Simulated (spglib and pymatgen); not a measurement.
Consider the following.

```yaml
crystal:
  lattice:
    - [7.81023, 0.00000, 0.00000]
    - [-3.90512, 6.76386, 0.00000]
    - [0.00000, 0.00000, 3.28419]
  atoms:
    - { symbol: Hf, position: [0.39755, 0.00000, 0.50000] }
    - { symbol: Hf, position: [0.60245, 0.60245, 0.50000] }
    - { symbol: Hf, position: [0.00000, 0.39755, 0.50000] }
    - { symbol: Hf, position: [0.75028, 0.00000, 0.00000] }
    - { symbol: Hf, position: [0.24972, 0.24972, 0.00000] }
    - { symbol: Hf, position: [0.00000, 0.75028, 0.00000] }
    - { symbol: Al, position: [0.33333, 0.66667, 0.00000] }
    - { symbol: Al, position: [0.66667, 0.33333, 0.00000] }
    - { symbol: Co, position: [0.00000, 0.00000, 0.50000] }
```

Task: Determine the space group and list the independent atoms.

Result: Hexagonal, point group -6m2, Pearson symbol hP9; the primitive cell holds 9 atoms. Sites, in one of the equivalent choices of origin:

Space group P-62m (No. 189); a = 7.810 Å, b = 7.810 Å, c = 3.284 Å, α = 90.00°, β = 90.00°, γ = 120.00°

| atom | site | symmetry | x | y | z |
|---|---|---|---|---|---|
| Hf | 3g | m2m | 0.6025 | 0.6025 | 0.5000 |
| Hf | 3f | m2m | 0.2497 | 0.2497 | 0.0000 |
| Al | 2c | -6.. | 0.3333 | 0.6667 | 0.0000 |
| Co | 1b | -62m | 0.0000 | 0.0000 | 0.5000 |

The structure is the DFT-relaxed one (GGA, GGA+U or r2SCAN) of Materials Project entry mp-1224408. (spglib and pymatgen; tolerance 0.01 Å.)
